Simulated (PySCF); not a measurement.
These are B3LYP-D3(BJ)/def2-TZVP // PBE-D3(BJ)/def2-SVP in PySCF 2.14.0 values and carry that method's errors. Isolated molecules, 0 K electronic values unless said otherwise. B3LYP has the VWN-RPA correlation part, as in Gaussian. 

Reference species: [Ta(F)5] (neutral, multiplicity 1).

The LUMO is -3.07 eV, the mean distance from the central atom to its bonded neighbours comes out as 1.881 Å and the charge on the central atom (Mulliken) is 1.81 e.

Changed species: [Ta(F)2(CH3)3] (3 of 5 F replaced by CH3; the reference has 0 of 5 F replaced by CH3).

Task: Give the shifts of the LUMO, mean distance from the central atom to its bonded neighbours and charge on the central atom (Mulliken).

Result: the LUMO increases by 0.81 eV, to -2.26 eV; the mean distance from the central atom to its bonded neighbours rises by 0.184 Å, to 2.065 Å; the charge on the central atom (Mulliken) decreases by 0.43 e, to 1.38 e.
